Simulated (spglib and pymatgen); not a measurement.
## NaYGeO$_{4}$: a form to analyse

Space group Pnma (No. 62); a = 11.532 Å, b = 6.527 Å, c = 5.335 Å, α = β = γ = 90.00°

```csv
atom,site,symmetry,x,y,z
Na,4a,-1,0.0000,0.0000,0.0000
Y,4c,.m.,0.2223,0.7500,0.4961
Ge,4c,.m.,0.0973,0.2500,0.5543
O,8d,1,0.1739,0.0428,0.7077
O,4c,.m.,0.0453,0.7500,0.3258
O,4c,.m.,0.1105,0.2500,0.2280
```

### Question
List the strongest reflections for Ag Kα radiation (λ = 0.560885 Å).

### Answer
Simulated powder pattern, Ag Kα, λ = 0.560885 Å (kinematic, ideal powder, no thermal factors, no anomalous dispersion; the 30 strongest lines at most, above 1 %, up to 2θ = 30°):

| 2θ (°) | I/Imax (%) | hkl |
|---|---|---|
| 5.58 | 9.7 | (200) |
| 6.64 | 34 | (101) |
| 7.44 | 24 | (210) |
| 7.79 | 8.2 | (011) |
| 8.27 | 29 | (111) |
| 9.86 | 40 | (020) |
| 10.32 | 28 | (301) |
| 11.44 | 100 | (311) |
| 11.90 | 48 | (121) |
| 12.07 | 16 | (002) |
| 12.21 | 17 | (410) |
| 13.34 | 12 | (112) |
| 15.61 | 18 | (022) |
| 16.01 | 7.8 | (511)+(031) |
| 16.59 | 24 | (222) |
| 17.20 | 19 | (412) |
| 17.50 | 17 | (610) |
| 18.09 | 30 | (331) |
| 18.59 | 9.8 | (430) |
| 19.50 | 17 | (620) |
| 19.79 | 15 | (040) |
| 20.53 | 10 | (701) |
| 20.62 | 18 | (313) |
| 21.31 | 7.7 | (612) |
| 22.45 | 8.4 | (630) |
| 22.82 | 7.0 | (721) |
| 23.25 | 7.2 | (042)+(801) |
| 24.99 | 9.3 | (333) |
| 26.94 | 8.9 | (351) |
| 27.88 | 10 | (921) |

Coordinates from mp-17394 of the Materials Project (computed, not measured). (spglib and pymatgen; tolerance 0.01 Å.)
